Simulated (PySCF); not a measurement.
B3LYP has the VWN-RPA correlation part, as in Gaussian. Delta-SCF ions had no search for a lower state. Excitations are Tamm–Dancoff values on a coarser integration grid. The basis has no diffuse functions, so Rydberg states are missing or too high.

Cartesian coordinates (Å):
SMILES: Bc1cc(F)cc2ncccc12
```xyz
19

B     -2.0320     1.8068    -0.2795
C     -1.3010     0.4605    -0.1080
C     -2.0821    -0.6938    -0.0254
C     -1.4960    -1.9631     0.1331
F     -2.3011    -3.0306     0.2057
C     -0.1340    -2.1255     0.2135
C      0.7143    -0.9870     0.1353
N      2.0559    -1.1978     0.2194
C      2.8539    -0.1560     0.1483
C      2.3953     1.1757    -0.0112
C      1.0398     1.4069    -0.0978
C      0.1345     0.3163    -0.0265
H     -1.4530     2.8600    -0.3586
H     -3.2367     1.8079    -0.3367
H     -3.1705    -0.6313    -0.0826
H      0.3158    -3.1110     0.3365
H      3.9308    -0.3534     0.2187
H      3.1132     1.9968    -0.0635
H      0.6529     2.4186    -0.2207
```
Charge 0, spin multiplicity 1.

Task: Estimate the T1 excitation (TDA), vertical ionisation energy (Delta-SCF), S1 oscillator strength, LUMO, brightest of the four lowest singlets (TDA), HOMO, total energy and HOMO–LUMO gap that B3LYP-D3(BJ)/def2-TZVP // B3LYP-D3(BJ)/def2-SVP in PySCF 2.14.0 returns for this input.

Result: 
The T1 excitation (TDA) comes out as 2.74 eV and the vertical ionisation energy (Delta-SCF) is 8.81 eV. The S1 oscillator strength is 0.001 and the LUMO comes out as -2.80 eV. The brightest of the four lowest singlets (TDA) is 3.94 eV, the HOMO comes out as -7.03 eV and the total energy comes out as -14336.13 eV. The HOMO–LUMO gap is 4.23 eV.
